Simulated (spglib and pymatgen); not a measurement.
Zr₃TiFe₈: a form to analyse

```yaml
crystal:
  lattice:
    - [2.47468, 1.42875, 8.07351]
    - [-2.47468, 1.42875, 8.07351]
    - [0.00000, -2.85751, 8.07351]
  atoms:
    - { symbol: Zr, position: [0.62490, 0.62490, 0.62490] }
    - { symbol: Zr, position: [0.00137, 0.00137, 0.00137] }
    - { symbol: Zr, position: [0.49870, 0.49870, 0.49870] }
    - { symbol: Ti, position: [0.12517, 0.12517, 0.12517] }
    - { symbol: Fe, position: [0.56335, 0.56335, 0.06310] }
    - { symbol: Fe, position: [0.56335, 0.06310, 0.56335] }
    - { symbol: Fe, position: [0.06310, 0.56335, 0.56335] }
    - { symbol: Fe, position: [0.06245, 0.06245, 0.56050] }
    - { symbol: Fe, position: [0.06245, 0.56050, 0.06245] }
    - { symbol: Fe, position: [0.56050, 0.06245, 0.06245] }
    - { symbol: Fe, position: [0.81223, 0.81223, 0.81223] }
    - { symbol: Fe, position: [0.31257, 0.31257, 0.31257] }
```

**Question.** Give the reciprocal lattice vectors (with 2π) and the volume of the Brillouin zone.

**Answer.** rows in 1/Å:
```
 1.2695   0.7329   0.2594
-1.2695   0.7329   0.2594
 0.0000  -1.4659   0.2594
```

Zone volume 1.448 Å⁻³.

**Question.** Reduce the Γ-centred 10×10×10 Monkhorst–Pack mesh by symmetry and time reversal: how many points are left?

**Answer.** 116 of 1000.

The structure is the DFT-relaxed one (GGA, GGA+U or r2SCAN) of Materials Project entry mp-1215395. Analysis: spglib and pymatgen, 0.01 Å.
